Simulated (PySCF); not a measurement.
Gas-phase reaction: 3 Ga(CH3)3.NH3 + C6H5 (phenyl) = 3 Ga(CH3)3 + 3 NH2 + 2 C3H4 (allene)

Computed with PySCF and rigid-rotor harmonic-oscillator thermochemistry at 1 bar. † marks an energy on the PBE0/def2-TZVP geometry and frequencies; other levels use their own. 6-31G* has spherical d functions here. Open shells (unrestricted): C6H5 (phenyl) (multiplicity 2), NH2 (multiplicity 2); the rest are closed-shell singlets. B3LYP is the form with VWN-RPA correlation. Ga: all electrons, no relativistic terms. Adducts (Ga(CH3)3.NH3) have no counterpoise correction, and HF, PBE, BLYP, B3LYP and PBE0 lack dispersion. Methyl groups turn as free rotors in Ga(CH3)3. The harmonic model lacks anharmonicity and excited electronic states, which grow with temperature; levels with a mode under 35 cm⁻¹ are left out. Soft modes under 120 cm⁻¹ make the harmonic entropy rough for Ga(CH3)3.NH3.

ΔH° and ΔS° at 298 K: B3LYP/6-31G* 860 kJ, 566 J/K; B3LYP/def2-TZVP† 820 kJ, 577 J/K; BLYP/def2-TZVP† 772 kJ, 577 J/K; PBE/def2-SVP 981 kJ, 582 J/K; PBE/def2-TZVP† 895 kJ, 577 J/K; PBE0/def2-TZVP 911 kJ, 577 J/K.

Question: With the heat capacities included, give log10 K (1 bar) at 800, 1000, 1600, 2000, 2500 K from B3LYP/6-31G*, B3LYP/def2-TZVP†, BLYP/def2-TZVP†, PBE/def2-SVP, PBE/def2-TZVP†, PBE0/def2-TZVP.

Answer: 
```
T (K)  B3LYP/6-31G*  B3LYP/def2-TZVP†  BLYP/def2-TZVP†  PBE/def2-SVP  PBE/def2-TZVP†  PBE0/def2-TZVP
-----  ------------  ----------------  ---------------  ------------  --------------  --------------
800           -27.5             -24.3            -21.1         -34.5           -29.2           -30.2
1000          -16.7             -14.0            -11.5         -22.2           -18.0           -18.8
1600           -1.2               0.7              2.2          -4.3            -1.8            -2.3
2000            3.6               5.3              6.5           1.3             3.3             2.9
2500            7.3               8.7              9.7           5.6             7.1             6.8
```
